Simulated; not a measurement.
BN (monolayer of hexagonal BN), cut as armchair ribbon, 0.63 nm wide, H-ended edges; geometry relaxed with PBE. The relaxation kept the symmetry of its start, so a lower minimum of less symmetry isn't excluded. With PBE the gap on the k-mesh of the run is 4.54 eV. k-points: Γ-centred 1×1×6 mesh; occupations: Fermi-Dirac, 0.020 eV; spin polarisation not allowed. Scalar-relativistic, no spin-orbit coupling.

Task: What gap does HSE06 run with an electronic-structure code give on the same geometry and mesh?

Result: 5.91 eV, wider by 1.37 eV.
